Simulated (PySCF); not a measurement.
A series of substituents X on one scaffold: HS-X. Isolated molecules, 0 K electronic values unless said otherwise. One relaxed conformer stands for each flexible species; it need not be the lowest. Strings in code marks are SMILES.

All values below come from B3LYP-D3(BJ)/def2-TZVP in PySCF. All candidates: neutral, multiplicity 1. B3LYP has the VWN-RPA correlation part, as in Gaussian. Excitations are Tamm–Dancoff values on a coarser integration grid. The basis has no diffuse functions, so Rydberg states are missing or too high.

HOMO: -8.00 eV
LUMO: -1.61 eV
T1 excitation (TDA): 4.37 eV

**Question.** Identify which member has these values.
(A) `CS(=O)(=O)S` (O–S–S–H torsion 30°)
(B) `N#CCS`
(C) `N#CS`
(D) `O=C(O)S` (S–C–O–H torsion 180°, O–C–S–H torsion 0°)

**Answer.** A, `CS(=O)(=O)S` (O–S–S–H torsion 30°). The others give `N#CCS`: -7.46 eV, -0.82 eV, 4.69 eV; `N#CS`: -8.05 eV, -1.28 eV, 4.87 eV; `O=C(O)S` (S–C–O–H torsion 180°, O–C–S–H torsion 0°): -7.85 eV, -0.35 eV, 5.48 eV
